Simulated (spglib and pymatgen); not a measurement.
```cif
data_Ag4Ba4Se12Y4
_chemical_formula_sum 'Ba4 Y4 Ag4 Se12'
_space_group_name_H-M_alt 'Cmcm'
_space_group_IT_number 63
_space_group_name_Hall '-C 2c 2'
_cell_length_a 4.29685
_cell_length_b 14.34226
_cell_length_c 10.81312
_cell_angle_alpha 90.000
_cell_angle_beta 90.000
_cell_angle_gamma 90.000
loop_
_atom_site_label
_atom_site_type_symbol
_atom_site_symmetry_multiplicity
_atom_site_Wyckoff_symbol
_atom_site_fract_x
_atom_site_fract_y
_atom_site_fract_z
_atom_site_occupancy
Ba1 Ba 4 c 0.00000 0.24875 0.25000 1
Y1 Y 4 a 0.00000 0.00000 0.00000 1
Ag1 Ag 4 c 0.00000 0.53038 0.25000 1
Se1 Se 8 f 0.00000 0.63546 0.05009 1
Se2 Se 4 c 0.00000 0.07959 0.75000 1
```

Q: Describe the stacking of atomic layers parallel to (010) and the surface mesh of an ideal cut.

A: Surface mesh 4.297 Å × 10.813 Å, angle 90.0°, area 46.46 Å². The stacking repeats (up to a lateral shift) every 7.171 Å. Layers (atoms within 0.1 Å grouped), per mesh:

| layer | height (Å) | atoms | formal charge | gap to next (Å) |
|---|---|---|---|---|
| 1 | 0.02 | Ba2 | +4 | 1.64 |
| 2 | 1.66 | Se2 | -4 | 0.80 |
| 3 | 2.46 | Se | -2 | 0.71 |
| 4 | 3.17 | Ag | +1 | 0.44 |
| 5 | 3.60 | Y2 | +6 | 0.44 |
| 6 | 4.04 | Ag | +1 | 0.71 |
| 7 | 4.74 | Se | -2 | 0.80 |
| 8 | 5.55 | Se2 | -4 | 1.64 |

With formal charges Ba +2, Y +3, Ag +1, Se -2: every repeat unit of whole layers carries a dipole, Tasker type III (polar); the ideal cut needs charge compensation.

Structure: Materials Project mp-6647, relaxed with DFT. (spglib and pymatgen; tolerance 0.01 Å.)
